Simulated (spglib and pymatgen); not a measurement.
**ErWBrO4: one structure**

The cell below is in an arbitrary setting: basis, origin, orientation and order of atoms are not standard.

```xyz
28
Lattice="-0.9655 -13.5122 -4.2186 6.6030 1.4095 13.9306 -3.9151 5.8175 -1.5768" Properties=species:S:1:pos:R:3 pbc="T T T"
Br    -0.1636     4.1951     4.5980
Br     3.0470    -1.6902     9.5518
Br    -1.1048    -1.0116     1.8700
Br     3.9882     3.5165    12.2798
Er    -0.2274     0.2356     4.4681
Er     0.4116    -8.0668     2.4653
Er     3.1108     2.2694     9.6818
Er     1.5063    -2.9405     7.4660
O      0.0338    -4.2428     3.2978
O     -2.4225    -1.6421    -0.9276
O      4.6997     0.7742    10.2664
O      1.5189    -9.9901     2.3279
O      1.5201     0.9119     5.7149
O      2.0899     4.2284     9.6273
O     -1.2971     2.7376     1.1468
O      0.0851   -12.4385    -1.3917
O     -0.9988    -6.4212     1.8734
O     -0.8551    -5.7958    -1.0309
O      4.3140    -6.8347     9.1801
O      0.7935    -1.7235     4.5225
O      2.0988    -4.0868     5.4601
O      2.9167    -4.5861     8.0578
O      1.8840    -6.7645     6.6335
O      1.3633     1.5930     8.4349
W      5.4189    -0.0024    11.7577
W     -1.9108    -5.8414     0.3872
W      3.8287    -5.1659     9.5440
W      1.3795    -3.3102     3.9688
```

**Question.** Determine the space group and list the independent atoms.

**Answer.** Triclinic, point group -1, Pearson symbol aP28; the primitive cell holds 28 atoms. Sites, in one of the equivalent choices of origin:

Space group P-1 (No. 2); a = 6.9312 Å, b = 7.1873 Å, c = 10.7988 Å, α = 102.29°, β = 108.47°, γ = 95.16°

| atom | site | symmetry | x | y | z |
|---|---|---|---|---|---|
| Er | 2i | 1 | 0.3315 | 0.9002 | 0.2679 |
| Er | 2i | 1 | 0.6237 | 0.3345 | 0.2352 |
| W | 2i | 1 | 0.2751 | 0.1837 | 0.8675 |
| W | 2i | 1 | 0.2328 | 0.4158 | 0.3745 |
| Br | 2i | 1 | 0.2650 | 0.0151 | 0.5213 |
| Br | 2i | 1 | 0.8132 | 0.2759 | 0.0173 |
| O | 2i | 1 | 0.3492 | 0.2644 | 0.0452 |
| O | 2i | 1 | 0.0042 | 0.1076 | 0.7965 |
| O | 2i | 1 | 0.6527 | 0.6249 | 0.1984 |
| O | 2i | 1 | 0.5907 | 0.0091 | 0.1855 |
| O | 2i | 1 | 0.0360 | 0.6522 | 0.6665 |
| O | 2i | 1 | 0.2705 | 0.6094 | 0.3017 |
| O | 2i | 1 | 0.3411 | 0.5009 | 0.5546 |
| O | 2i | 1 | 0.3424 | 0.2202 | 0.2953 |

Coordinates from mp-1192576 of the Materials Project (computed, not measured). Worked out with spglib and pymatgen to 0.01 Å.
